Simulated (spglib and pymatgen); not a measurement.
```cif
data_Cr16Cu8O32
_chemical_formula_sum 'Cr16 Cu8 O32'
_space_group_name_H-M_alt 'Fd-3m :1'
_space_group_IT_number 227
_space_group_name_Hall 'F 4d 2 3 -1d'
_cell_length_a 8.30006
_cell_length_b 8.30006
_cell_length_c 8.30006
_cell_angle_alpha 90.000
_cell_angle_beta 90.000
_cell_angle_gamma 90.000
loop_
_atom_site_label
_atom_site_type_symbol
_atom_site_symmetry_multiplicity
_atom_site_Wyckoff_symbol
_atom_site_fract_x
_atom_site_fract_y
_atom_site_fract_z
_atom_site_occupancy
Cr1 Cr 16 d 0.62500 0.62500 0.62500 1
Cu1 Cu 8 a 0.00000 0.00000 0.00000 1
O1 O 32 e 0.38790 0.38790 0.38790 1
```

Task: Treat the ions as point charges Cr +3, Cu +2, O -2: what are the Madelung potentials and the lattice sum per formula unit?

Result: Ewald energy -230.59 eV per Cr2CuO4 (-22248 kJ/mol). Potentials: Cr (16d) -34.61 V, Cu (8a) -25.26 V, O (32e) 25.38 V (zero of potential: the cell average). This is the point-charge term alone, without repulsion, polarisation or covalency.

Coordinates from mp-504573 of the Materials Project (computed, not measured). (spglib and pymatgen; tolerance 0.01 Å.)
